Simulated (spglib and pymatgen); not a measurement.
```cif
data_Au4La4
_chemical_formula_sum 'La4 Au4'
_space_group_name_H-M_alt 'Cmcm'
_space_group_IT_number 63
_space_group_name_Hall '-C 2c 2'
_cell_length_a 3.99267
_cell_length_b 11.56062
_cell_length_c 4.79286
_cell_angle_alpha 90.000
_cell_angle_beta 90.000
_cell_angle_gamma 90.000
loop_
_space_group_symop_operation_xyz
  'x, y, z'
  '-x, -y, -z'
  '-x, -y, z+1/2'
  'x, y, -z+1/2'
  'x, -y, -z'
  '-x, y, z'
  '-x, y, -z+1/2'
  'x, -y, z+1/2'
  'x+1/2, y+1/2, z'
  '-x+1/2, -y+1/2, -z'
  '-x+1/2, -y+1/2, z+1/2'
  'x+1/2, y+1/2, -z+1/2'
  'x+1/2, -y+1/2, -z'
  '-x+1/2, y+1/2, z'
  '-x+1/2, y+1/2, -z+1/2'
  'x+1/2, -y+1/2, z+1/2'
loop_
_atom_site_label
_atom_site_type_symbol
_atom_site_symmetry_multiplicity
_atom_site_Wyckoff_symbol
_atom_site_fract_x
_atom_site_fract_y
_atom_site_fract_z
_atom_site_occupancy
La1 La 4 c 0.00000 0.13502 0.75000 1
Au1 Au 4 c 0.00000 0.58700 0.25000 1
```

Task: How many optical modes are there at Γ, of which symmetry, and which show in IR and Raman spectra?

Result: Point group mmm, 4 atoms in the primitive cell, 12 modes. Γ = 2Ag + 2B1g + 2B3g + 2B1u + 2B2u + 2B3u. Acoustic: B1u + B2u + B3u. IR active: B1u + B2u + B3u. Raman active: 2Ag + 2B1g + 2B3g. Silent: none. (Labels as in phonopy's character tables, standard setting.)

Structure: Materials Project mp-1002136, relaxed with DFT. (spglib and pymatgen; tolerance 0.01 Å.)
